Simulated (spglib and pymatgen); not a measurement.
A powder of RbMnBr₃ is hexagonal.

Simulated powder pattern, Cu Kα, λ = 1.54184 Å (kinematic, ideal powder, no thermal factors, no anomalous dispersion; the 18 strongest lines at most, above 1 %, up to 2θ = 90°):

| 2θ (°) | I/Imax (%) |
|---|---|
| 13.63 | 17 |
| 23.72 | 4.8 |
| 24.98 | 5.0 |
| 27.30 | 16 |
| 27.45 | 11 |
| 30.73 | 100 |
| 34.62 | 7.0 |
| 39.10 | 22 |
| 39.95 | 4.6 |
| 46.87 | 5.4 |
| 48.53 | 27 |
| 50.45 | 11 |
| 56.58 | 12 |
| 56.97 | 4.7 |
| 58.55 | 15 |
| 64.01 | 5.0 |
| 79.40 | 13 |
| 84.24 | 4.6 |

**Question.** Assign Miller indices and find the cell.

**Answer.** Centring P, a = 12.996 Å, b = 12.996 Å, c = 6.533 Å, α = 90.00°, β = 90.00°, γ = 120.00°. Lines: 13.63° (1 1 -2 0), 23.72° (3 0 -3 0), 24.98° (2 1 -3 1), 27.30° (0002), 27.45° (2 2 -4 0), 30.73° (2 2 -4 1), 34.62° (2 1 -3 2), 39.10° (2 2 -4 2), 39.95° (3 1 -4 2), 46.87° (2 1 -3 3), 48.53° (6 0 -6 0), 50.45° (2 2 -4 3), 56.58° (6 0 -6 2), 56.97° (1 0 -1 4), 58.55° (4 4 -8 1), 64.01° (4 4 -8 2), 79.40° (8 2 -10 1), 84.24° (8 2 -10 2). The structure behind the pattern has space group P6₃cm (No. 185); the lines alone need not fix it.

Structure: Materials Project mp-568231, relaxed with DFT. Worked out with spglib and pymatgen to 0.01 Å.
